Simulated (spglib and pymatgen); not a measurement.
# Ti2CS in P6₃/mmc

```cif
data_C2S2Ti4
_chemical_formula_sum 'Ti4 C2 S2'
_space_group_name_H-M_alt 'P63/mmc'
_space_group_IT_number 194
_space_group_name_Hall '-P 6c 2c'
_cell_length_a 3.20543
_cell_length_b 3.20543
_cell_length_c 11.22555
_cell_angle_alpha 90.000
_cell_angle_beta 90.000
_cell_angle_gamma 120.000
loop_
_atom_site_label
_atom_site_type_symbol
_atom_site_symmetry_multiplicity
_atom_site_Wyckoff_symbol
_atom_site_fract_x
_atom_site_fract_y
_atom_site_fract_z
_atom_site_occupancy
Ti1 Ti 4 f 0.33333 0.66667 0.09916 1
C1 C 2 a 0.00000 0.00000 0.00000 1
S1 S 2 d 0.66667 0.33333 0.25000 1
```

Problem. Decompose the zone-centre vibrations into irreducible representations and say which are IR or Raman active.

Solution. Point group 6/mmm, 8 atoms in the primitive cell, 24 modes. Γ = A1g + 2B1g + E1g + 2E2g + 3A2u + 2B2u + 3E1u + 2E2u. Acoustic: A2u + E1u. IR active: 2A2u + 2E1u. Raman active: A1g + E1g + 2E2g. Silent: 2B1g + 2B2u + 2E2u. (Labels as in phonopy's character tables, standard setting.)

Structure: Materials Project mp-3732, relaxed with DFT. By spglib and pymatgen, symprec 0.01 Å.
